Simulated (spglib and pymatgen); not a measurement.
```
CELL_PARAMETERS angstrom
      7.57190     0.00000     0.00000
     -3.78595     6.55746     0.00000
      0.00000     0.00000     3.87246
ATOMIC_POSITIONS crystal
  Nd 0.41622 0.41622 0.50000
  Nd 0.00000 0.58378 0.50000
  Nd 0.58378 0.00000 0.50000
  In 0.75329 0.75329 0.00000
  In 0.00000 0.24671 0.00000
  In 0.24671 0.00000 0.00000
  Ni 0.00000 0.00000 0.50000
  Ni 0.66667 0.33333 0.00000
  Ni 0.33333 0.66667 0.00000
```

### Question
Give the reciprocal lattice vectors (with 2π) and the volume of the Brillouin zone.

### Answer
rows in 1/Å:
```
0.8298  0.4791  0.0000
0.0000  0.9582  0.0000
0.0000  0.0000  1.6225
```

Zone volume 1.290 Å⁻³.

### Question
Reduce the Γ-centred 12×12×12 Monkhorst–Pack mesh by symmetry and time reversal: how many points are left?

### Answer
133 of 1728.

The structure is the DFT-relaxed one (GGA, GGA+U or r2SCAN) of Materials Project entry mp-1078673. Analysis: spglib and pymatgen, 0.01 Å.
